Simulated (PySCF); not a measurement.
(2R)-2-fluorobutan-1-ol (C4H9FO), SMILES CC[C@@H](F)CO.

Geometry optimised at ωB97X-D3(BJ)/def2-SVP. The values are those of a single conformer.

Vertical ionisation energy (IE) and electron affinity (EA) in eV. Rows of orbital energies are one-electron estimates. Where ΔSCF, EOM or ADC give a negative EA the extra electron is unbound and the value depends on the basis.

```json
[
 {"level": "−ε(HOMO), −ε(LUMO), HF/def2-TZVP (PySCF)", "IE": "12.07", "EA": "-3.44"},
 {"level": "−ε(HOMO), −ε(LUMO), PBE/def2-TZVP (PySCF)", "IE": "6.42", "EA": "0.12"}
]
```
